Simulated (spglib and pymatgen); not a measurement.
```cif
data_La6Ni3O18Zn3
_chemical_formula_sum 'La6 Zn3 Ni3 O18'
_space_group_name_H-M_alt 'R-3 :H'
_space_group_IT_number 148
_space_group_name_Hall '-R 3'
_cell_length_a 5.54064
_cell_length_b 5.54064
_cell_length_c 13.14978
_cell_angle_alpha 90.000
_cell_angle_beta 90.000
_cell_angle_gamma 120.000
loop_
_atom_site_label
_atom_site_type_symbol
_atom_site_symmetry_multiplicity
_atom_site_Wyckoff_symbol
_atom_site_fract_x
_atom_site_fract_y
_atom_site_fract_z
_atom_site_occupancy
La1 La 6 c 0.00000 0.00000 0.24889 1
Zn1 Zn 3 b 0.00000 0.00000 0.50000 1
Ni1 Ni 3 a 0.00000 0.00000 0.00000 1
O1 O 18 f 0.22454 0.31634 0.08116 1
```

### Question
Can this crystal be polar, piezoelectric or chiral, and how many independent tensor components has it?

### Answer
```
Item                                                                                                                 Result
------------------------  -------------------------------------------------------------------------------------------------
Point group                                                                                                              -3
Centre of inversion                                                                                                     yes
Chiral (Sohncke) group                                                                                                   no
Spontaneous polarisation                                                                                          forbidden
Dielectric tensor                                                                     2 independent; non-zero ε11, ε22, ε33
Piezoelectric tensor                                                                                               all zero
Elastic tensor            7 independent; non-zero C11, C12, C13, C14, C15, C22, C23, C24, C25, C33, C44, C46, C55, C56, C66
```

(Cartesian frame: a along x, b in the xy plane; Voigt indices.)

The structure is the DFT-relaxed one (GGA, GGA+U or r2SCAN) of Materials Project entry mp-1385224. Analysis: spglib and pymatgen, 0.01 Å.
